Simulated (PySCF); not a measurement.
Gas-phase reaction: 4 (CH3)3SiH + SiCl → 5 CH3SiH2 + 2 C3H6 (cyclic) + CH3Cl

Method: PySCF energies plus ideal-gas RRHO corrections (1 bar). † marks an energy on the PBE0/def2-TZVP geometry and frequencies. MP2 freezes the core. Open shells (unrestricted): SiCl (multiplicity 2), CH3SiH2 (multiplicity 2); the rest are closed-shell singlets. Spin-orbit splitting is ignored; it lowers the true energy and changes the entropy of SiCl. CH3SiH2: computed as isolated molecules; such fragments, hydroxides, amides, oligomers or adducts are transient or little studied in the gas. MP2 isn't extrapolated to the basis-set limit.

MP2/def2-TZVPP† gives ΔH°(298 K) = 1176 kJ.

Q: What do HF/def2-TZVP†, PBE0/def2-SVP†, ωB97X-V/def2-TZVP† give?

A: HF/def2-TZVP†: 960 kJ; PBE0/def2-SVP†: 1080 kJ; ωB97X-V/def2-TZVP†: 1173 kJ. For scale, ΔH°(298 K) is 1176 kJ at this level, 1212 kJ at ωB97M-V/def2-TZVP†, and runs from 794 to 1212 kJ over the 18 levels computed.
